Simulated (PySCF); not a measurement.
Gas-phase reaction: 2 Al(CH₃)₃ = Al₂H₆ + 3 C₂H₄

Computed with PySCF and rigid-rotor harmonic-oscillator thermochemistry at 1 bar. † marks an energy on the PBE0/def2-TZVP geometry and frequencies; other levels use their own. 6-31G* has spherical d functions here. All species are closed-shell singlets. B3LYP is the form with VWN-RPA correlation. Methyl groups turn as free rotors in Al(CH₃)₃. Al₂H₆: computed as isolated molecules; such fragments, hydroxides, amides, oligomers or adducts are transient or little studied in the gas. The harmonic model lacks anharmonicity and excited electronic states, which grow with temperature; levels with a mode under 35 cm⁻¹ are left out.

ΔH° and ΔS° at 298 K: B3LYP/6-31G* 370 kJ, 238 J/K; M06-2X/def2-TZVP† 433 kJ, 236 J/K; PBE0/def2-QZVP† 426 kJ, 236 J/K; PBE0/def2-TZVP 421 kJ, 236 J/K; r2SCAN/def2-TZVP† 418 kJ, 236 J/K.

Problem. With the heat capacities included, give log10 K (1 bar) at 600, 1200, 1600, 2000, 2500 K from B3LYP/6-31G*, M06-2X/def2-TZVP†, PBE0/def2-QZVP†, PBE0/def2-TZVP, r2SCAN/def2-TZVP†.

Solution. 
| T (K) | B3LYP/6-31G* | M06-2X/def2-TZVP† | PBE0/def2-QZVP† | PBE0/def2-TZVP | r2SCAN/def2-TZVP† |
|---|---|---|---|---|---|
| 600 | -19.8 | -25.4 | -24.9 | -24.4 | -24.2 |
| 1200 | -3.7 | -6.7 | -6.4 | -6.2 | -6.1 |
| 1600 | 0.4 | -2.0 | -1.8 | -1.6 | -1.5 |
| 2000 | 2.8 | 0.8 | 1.0 | 1.1 | 1.2 |
| 2500 | 4.7 | 3.1 | 3.2 | 3.3 | 3.4 |
